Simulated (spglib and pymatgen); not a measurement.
# HoGaO3 in Pnma

```cif
data_Ga4Ho4O12
_chemical_formula_sum 'Ho4 Ga4 O12'
_space_group_name_H-M_alt 'Pnma'
_space_group_IT_number 62
_space_group_name_Hall '-P 2ac 2n'
_cell_length_a 5.59309
_cell_length_b 7.63411
_cell_length_c 5.28377
_cell_angle_alpha 90.000
_cell_angle_beta 90.000
_cell_angle_gamma 90.000
loop_
_atom_site_label
_atom_site_type_symbol
_atom_site_symmetry_multiplicity
_atom_site_Wyckoff_symbol
_atom_site_fract_x
_atom_site_fract_y
_atom_site_fract_z
_atom_site_occupancy
Ho1 Ho 4 c 0.43104 0.25000 0.02047 1
Ga1 Ga 4 a 0.00000 0.00000 0.00000 1
O1 O 4 c 0.04149 0.25000 0.88517 1
O2 O 8 d 0.19607 0.05883 0.30617 1
```

Task: How many optical modes are there at Γ, of which symmetry, and which show in IR and Raman spectra?

Result: Point group mmm, 20 atoms in the primitive cell, 60 modes. Γ = 7Ag + 5B1g + 7B2g + 5B3g + 8Au + 10B1u + 8B2u + 10B3u. Acoustic: B1u + B2u + B3u. IR active: 9B1u + 7B2u + 9B3u. Raman active: 7Ag + 5B1g + 7B2g + 5B3g. Silent: 8Au. (Labels as in phonopy's character tables, standard setting.)

Coordinates from mp-755416 of the Materials Project (computed, not measured). Analysis: spglib and pymatgen, 0.01 Å.
